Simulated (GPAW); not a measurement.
# A computed optical spectrum

Method: GPAW, LDA, RPA, without spin-orbit coupling, line width 0.2 eV (Lorentzian); metals get a typed carrier damping. The response is along the first axis of the cell.

```tsv
E (eV)	Im ε
0.00	0.00
0.25	0.00
0.50	0.00
0.75	0.01
1.00	0.01
1.25	0.01
1.50	0.01
1.75	0.01
2.00	0.01
2.25	0.02
2.50	0.02
2.75	0.02
3.00	0.03
3.25	0.03
3.50	0.04
3.75	0.05
4.00	0.06
4.25	0.09
4.50	0.15
4.75	0.28
5.00	0.43
5.25	0.50
5.50	0.68
5.75	0.67
6.00	0.91
6.25	1.12
6.50	1.15
6.75	1.46
7.00	1.54
7.25	1.79
7.50	2.08
7.75	2.20
8.00	1.82
8.25	1.39
8.50	1.06
8.75	0.86
9.00	1.02
9.25	1.28
9.50	1.80
9.75	2.05
10.00	2.15
10.25	2.31
10.50	2.24
10.75	2.20
11.00	1.87
11.25	1.45
11.50	1.21
```

Question: All candidates were run at this level. Which one is shown?
A. SrCl2 (Fm-3m)
B. RbCl (Fm-3m)
C. CsPbBr3 (Pm-3m)

Answer: B. RbCl (Fm-3m): ε∞ = 2.30 along the first axis, strongest peak along the first axis at 10.23 eV. The others: SrCl2 (Fm-3m), ε∞ = 2.88 along the first axis, strongest peak along the first axis at 7.47 eV; CsPbBr3 (Pm-3m), ε∞ = 5.34 along the first axis, strongest peak along the first axis at 3.00 eV.

Measured cost of this study's runs, whether or not they are used above (GPAW, LDA), on shared hosts:

| run | formula | atoms | k-mesh | cutoff | local-field cutoff | hardware | wall time |
| --- | --- | --- | --- | --- | --- | --- | --- |
| SCF | RbCl | 2 | 6×6×6 | 450 eV | – | 1 thread of Arm Neoverse V1 | 5 s |
| states at fixed density | RbCl | 2 | 10×10×10 | 450 eV | – | 1 thread of Arm Neoverse V1 | 86 s |
| dielectric function | RbCl | 2 | 10×10×10 | 450 eV | 50 eV | 1 thread of Arm Neoverse V1 | 12 s |
| states at fixed density | RbCl | 2 | 6×6×6 | 450 eV | – | 1 thread of Arm Neoverse V1 | 32 s |
| SCF | SrCl2 | 3 | 6×6×6 | 500 eV | – | 1 thread of Arm Neoverse V2 | 8.1 s |
| states at fixed density | SrCl2 | 3 | 16×16×16 | 500 eV | – | 1 thread of Arm Neoverse V2 | 6.9 min |
| dielectric function | SrCl2 | 3 | 16×16×16 | 500 eV | 30 eV | 1 thread of Arm Neoverse V2 | 60 s |
| SCF | CsPbBr3 | 5 | 4×4×4 | 400 eV | – | 1 thread of Intel Xeon 6975P-C (Granite Rapids) | 13 s |
| states at fixed density | CsPbBr3 | 5 | 6×6×6 | 400 eV | – | 1 thread of Intel Xeon 6975P-C (Granite Rapids) | 5.2 min |
| dielectric function | CsPbBr3 | 5 | 6×6×6 | 400 eV | 50 eV | 1 thread of Intel Xeon 6975P-C (Granite Rapids) | 31 s |

Each time is that of one step. Some steps read the files of earlier runs, which need not all be listed here.

[Logs are printed without paths, hosts, clocks, repeated set-up lines and the standing remarks that a program may print on its own settings, such as how far it seeks lower states.]
